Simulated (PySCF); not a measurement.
Level of theory: PySCF 2.14.0 with B3LYP-D3(BJ)/def2-TZVP // PBE0-D4/def2-SVP. Isolated molecules, 0 K electronic values unless said otherwise. One relaxed conformer stands for a flexible species; it need not be the lowest. B3LYP has the VWN-RPA correlation part, as in Gaussian. Excitations are Tamm–Dancoff values on a coarser integration grid. The basis has no diffuse functions, so Rydberg states are missing or too high.

Reference species (SMILES): `Oc1ncccc1` (H–O–C–N torsion 0°) (neutral, multiplicity 1).

* **HOMO–LUMO gap**: 5.70 eV
* **T1 excitation (TDA)**: 3.95 eV

Changed species: `N1C(CC=CC=1)=O`.

What does the change do to the HOMO–LUMO gap and T1 excitation (TDA)?

the HOMO–LUMO gap falls by 1.33 eV, to 4.37 eV; the T1 excitation (TDA) decreases by 1.23 eV, to 2.72 eV.
